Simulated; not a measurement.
Relaxation path of Ga(Me)3(NH3) (intended: bonds 3 C–Ga, 9 C–H, 1 Ga–N, 3 H–N) (every atom displaced at random, sigma 0.10 A). Calculation: PBE0/def2-TZVP, restricted.

```xyz
17

Ga    -0.2025     0.3748     0.4172
C     -0.0731     2.0914    -0.0890
H      0.9506     2.3946    -0.3077
H     -0.1841     2.8032     0.6070
H     -0.8472     2.6853    -0.8550
C      0.4801    -0.7389     1.8623
H      1.4154    -0.4246     2.3841
H      0.4846    -1.8733     2.0973
H     -0.1005    -0.4182     2.6084
C     -1.9338    -0.7712    -0.7994
H     -2.8445    -0.5201    -0.4086
H     -1.7886    -1.8024    -0.5425
H     -1.8411    -0.4958    -1.7950
N      1.5587    -0.7406    -1.2227
H      1.4223    -1.7321    -1.1751
H      2.3001    -0.3731    -0.8032
H      1.2035    -0.4592    -1.9783
```
Charge 0, spin multiplicity 1.

Energy above the end point at the optimiser's evaluations (trial steps that it rejected included):

```csv
evaluation,kcal/mol
1,88.62
2,20.53
3,4.49
4,1.16
5,0.44
6,0.21
7,0.12
8,0.36
9,0.07
10,0.06
11,0.02
12,0.01
13,0.02
14,0.00
15,0.00
16,0.00
17,0.00
18,0.00
19,0.00
```

Distances along the way (Å):

| evaluation | Ga1–N14 | Ga1–C10 | Ga1–C2 |
|---|---|---|---|
| 1 | 2.65 | 2.41 | 1.79 |
| 4 | 2.27 | 1.98 | 1.99 |
| 8 | 2.19 | 2.00 | 2.00 |
| 11 | 2.19 | 2.00 | 2.00 |
| 15 | 2.19 | 2.00 | 2.00 |
| 19 | 2.19 | 2.00 | 2.00 |

Outcome: the intended bonds are there; minimum (C3v).
